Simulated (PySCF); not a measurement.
Gas-phase reaction: ZrO₂ + 2 Br₂ → ZrBr₄ + O₂

Energies from PySCF, thermal terms from the rigid-rotor harmonic-oscillator model, ideal gas at 1 bar. † marks an energy on the PBE0/def2-TZVP geometry and frequencies; other levels use their own. MP2 and CCSD(T) freeze the core. Open shells (unrestricted): O₂ (multiplicity 3); the rest are closed-shell singlets. B3LYP is the form with VWN-RPA correlation. Zr: scalar-relativistic def2 core potential, no spin-orbit coupling. Br: all electrons, no relativistic terms. MP2 isn't extrapolated to the basis-set limit. CCSD(T) isn't extrapolated to the basis-set limit. Warning, large T1 diagnostic: ZrO₂ (CCSD(T)/def2-SVP†).

```
level               ΔH°(298 K), kJ
------------------  --------------
B3LYP/def2-TZVP†                 ?
BLYP/def2-TZVP†               -384
CCSD(T)/def2-SVP†                ?
HF/def2-TZVP†                 -647
MP2/def2-TZVPP†               -434
PBE/def2-TZVP†                -411
PBE0/def2-SVP†                -502
PBE0/def2-TZVP                   ?
r2SCAN/def2-TZVP†             -486
ωB97M-V/def2-TZVP†               ?
ωB97X-V/def2-TZVP†            -480
```

Question: Some entries are withheld; supply them.

Answer: 
- B3LYP/def2-TZVP†, ΔH°(298 K), kJ: -434
- CCSD(T)/def2-SVP†, ΔH°(298 K), kJ: -511
- PBE0/def2-TZVP, ΔH°(298 K), kJ: -469
- ωB97M-V/def2-TZVP†, ΔH°(298 K), kJ: -464
